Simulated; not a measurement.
A geometry optimisation was started from the structure below. [C4H5Si]+, multiplicity 1.

```xyz
10

C      0.5039    -0.9256    -0.5707
C     -0.6527    -1.4473    -0.2450
C     -1.1156     0.0152    -0.2567
C     -0.3623     1.0565     0.2985
Si     1.4829     0.4447     0.4044
H     -1.3083    -2.2827    -0.3211
H     -2.0757     0.1638    -0.7252
H     -0.7107     2.0028     0.2672
H      2.3073     1.1589    -0.4882
H      1.9311    -0.1861     1.6368
```
Charge +1, spin multiplicity 1.

Calculation: B3LYP (VWN5)/def2-TZVP, unrestricted as run.

After 12 energy evaluations the energy has fallen by 10.8 kcal/mol and the intended bonds are there. The end point (C1): minimum.

Final geometry:
Bond lengths (Å): C1–C2 1.299, C1–Si5 1.927, C2–C3 1.495, C2–H6 1.081, C3–C4 1.365, C3–H7 1.087, C4–Si5 1.881, C4–H8 1.086, Si5–H9 1.465, Si5–H10 1.468; angles (°): C2–C1–Si5 118.7, C1–C2–C3 94.6, C1–C2–H6 136.9, C3–C2–H6 128.2, C2–C3–C4 117.6, C2–C3–H7 117.5, C4–C3–H7 124.0, C3–C4–Si5 111.6, C3–C4–H8 119.2, Si5–C4–H8 125.1, C1–Si5–C4 76.5, C1–Si5–H9 115.6, C1–Si5–H10 106.7, C4–Si5–H9 113.4, C4–Si5–H10 120.0, H9–Si5–H10 117.4.

No other multiplicity that converged ends lower. At the end point <S²> = 0.00. Bonds are judged by distance (1.2 times the sum of covalent radii, 1.32 for bridging hydrogen, 1.5 where pieces are held stiffly; atoms across a flat four-ring of two O, N, S or halogen bridges, and doubly bridged s-block atoms, are not joined).
